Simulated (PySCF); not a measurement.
Gas-phase reaction: H₂SiO + 4 H ⇌ SiH₄ + H₂O

Computed with PySCF and rigid-rotor harmonic-oscillator thermochemistry at 1 bar. † marks an energy on the PBE0/def2-TZVP geometry and frequencies; other levels use their own. MP2 and CCSD(T) freeze the core. Open shells (unrestricted): H (multiplicity 2); the rest are closed-shell singlets. B3LYP is the form with VWN-RPA correlation. H₂SiO: computed as isolated molecules; such fragments, hydroxides, amides, oligomers or adducts are transient or little studied in the gas. MP2 isn't extrapolated to the basis-set limit. CCSD(T) isn't extrapolated to the basis-set limit. Warning, large T1 diagnostic: H₂SiO (CCSD(T)/def2-SVP†, CCSD(T)/def2-TZVPP†).

| level | ΔH°(298 K), kJ |
|---|---|
| B3LYP/def2-TZVP† | -974 |
| BLYP/def2-TZVP† | -942 |
| CCSD(T)/def2-SVP† | -954 |
| CCSD(T)/def2-TZVPP† | -977 |
| HF/def2-TZVP† | [?] |
| MP2/def2-SVP† | [?] |
| PBE/def2-SVP | [?] |
| PBE/def2-TZVP† | [?] |
| ωB97X-V/def2-TZVP† | -973 |

Task: What belongs in the gaps?

Result: 
- HF/def2-TZVP†, ΔH°(298 K), kJ: -798
- MP2/def2-SVP†, ΔH°(298 K), kJ: -898
- PBE/def2-SVP, ΔH°(298 K), kJ: -932
- PBE/def2-TZVP†, ΔH°(298 K), kJ: -929
